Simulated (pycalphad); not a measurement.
Phase fractions of Al-12.35Sn-0.64Zn (at.%)

Source of the numbers: pycalphad with the COST 507 light-alloy database (1999); pressure 1 atm. The database dates from 1999; later assessments differ in places, in temperatures and in the compounds included. Phase fractions are per mole of atoms.

```json
[
 {"T (K)": "900", "liquid": "1.000", "fcc": "-", "bct (Sn)": "-"},
 {"T (K)": "860", "liquid": "0.420", "fcc": "0.580", "bct (Sn)": "-"},
 {"T (K)": "820", "liquid": "0.211", "fcc": "0.789", "bct (Sn)": "-"},
 {"T (K)": "780", "liquid": "0.175", "fcc": "0.825", "bct (Sn)": "-"},
 {"T (K)": "740", "liquid": "0.157", "fcc": "0.843", "bct (Sn)": "-"},
 {"T (K)": "700", "liquid": "0.147", "fcc": "0.853", "bct (Sn)": "-"},
 {"T (K)": "660", "liquid": "0.140", "fcc": "0.860", "bct (Sn)": "-"},
 {"T (K)": "620", "liquid": "0.135", "fcc": "0.865", "bct (Sn)": "-"},
 {"T (K)": "580", "liquid": "0.132", "fcc": "0.868", "bct (Sn)": "-"},
 {"T (K)": "540", "liquid": "0.129", "fcc": "0.871", "bct (Sn)": "-"},
 {"T (K)": "500", "liquid": "0.128", "fcc": "0.872", "bct (Sn)": "-"},
 {"T (K)": "460", "liquid": "-", "fcc": "0.876", "bct (Sn)": "0.124"},
 {"T (K)": "420", "liquid": "-", "fcc": "0.876", "bct (Sn)": "0.124"},
 {"T (K)": "380", "liquid": "-", "fcc": "0.876", "bct (Sn)": "0.124"}
]
```
